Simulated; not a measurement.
Energy from pressure between two volumes: MgF2 (Cmm2, 6 atoms in the cell)

```
MgF2
1.0
    4.59690     0.00000     0.00000
    0.00000     4.59690     0.00000
    0.00000     0.00000     3.03475
Mg F
2 4
Cartesian
  0.00000   0.00000   0.05000
  2.29845   2.29845   1.51737
  1.39286   1.39286   0.00000
  3.69131   0.90559   1.51737
  0.90559   3.69131   1.51737
  3.20404   3.20404   0.00000
```

Method of the run: PBE (plane waves, PAW).

Settings: basis.ecutwfc = 1010 eV; kpoints.mp_grid.grid = 5 5 7; hamiltonian.xc = pbe; hamiltonian.pseudopotentials = {kind: paw} (the program's default PAW files); scf.occupations.method = fermi_dirac; scf.occupations.width = 0.05 eV. This cutoff ends a ladder whose last two steps agree within 1 meV/atom.

The second cell is the first with its lattice scaled by 0.98, at the same fractional positions.

The starting cell has typed, rounded lattice constants, without a prior relaxation at this level. Its lattice was rescaled by up to half a per cent. One atom was moved a little off its site on purpose. The program's pressure includes its estimate of the finite-basis (Pulay) stress.

| cell | volume (Å³/atom) | pressure (GPa) | F less the first cell's (meV/atom) |
|---|---|---|---|
| first | 10.6881 | 6.74 | 0.00 |
| second | 10.0596 | 15.08 | ? |

Problem. Estimate the energy of the second cell from the pressures, and the bulk modulus between the two volumes.

Solution. With P = −dF/dV, the trapezoid gives ΔF ≈ −(P₁ + P₂)/2 · ΔV = −(10.910 GPa) · (-0.6285 Å³) = 42.80 meV/atom (1 eV/Å³ = 160.22 GPa). The modulus at fixed fractional positions is B = −ΔP/Δln V = 138 GPa, a mean over the interval; zero pressure lies outside it, so this is not the modulus at equilibrium. P(V) is curved, so the trapezoid lies high by about |ΔV|³·B·(1 + B′)/(12·V̄²) = 0.83 meV/atom for an assumed B′ = 4, which leaves 41.97 meV/atom. The runs gave 41.98 meV/atom, a miss of 0.01 meV/atom. Cases were kept where this miss is small, so the page shows the method and is no test of it.

Left out of this page: 15 runs of the series outside the window shown, repeating another row's setting, or not comparable.

Keys are those of the program.
